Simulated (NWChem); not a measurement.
# CH4ClFOSi; SMILES CO[SiH](F)Cl

```xyz
9

Si     0.2670    -0.0572     0.3814
F      1.7476     0.0924    -0.2850
Cl    -0.5003    -1.8908    -0.1228
O     -0.7587     1.0742    -0.2498
C     -0.6015     2.4759    -0.0743
H      0.4331     0.0709     1.8570
H      0.2755     2.8613    -0.6387
H     -0.4794     2.7539     0.9975
H     -1.5121     2.9773    -0.4579
```
Atoms are numbered in this order, from 1.

Program: NWChem. Pople sets run with spherical d functions. Geometry: optimised at PBE-D3(BJ)/def2-SVP. Ions are spin-unrestricted doublets at the neutral geometry; other ion states weren't tried.

Problem. Order these by “vertical ionisation energy, ΔSCF (eV)”, lowest first: Hartree-Fock/6-31G*; r2SCAN/6-31G*; B3LYP/6-31G*; BHandHLYP/6-31G*.

Solution. Hartree-Fock/6-31G* (10.53), r2SCAN/6-31G* (10.84), B3LYP/6-31G* (11.01), BHandHLYP/6-31G* (11.33)
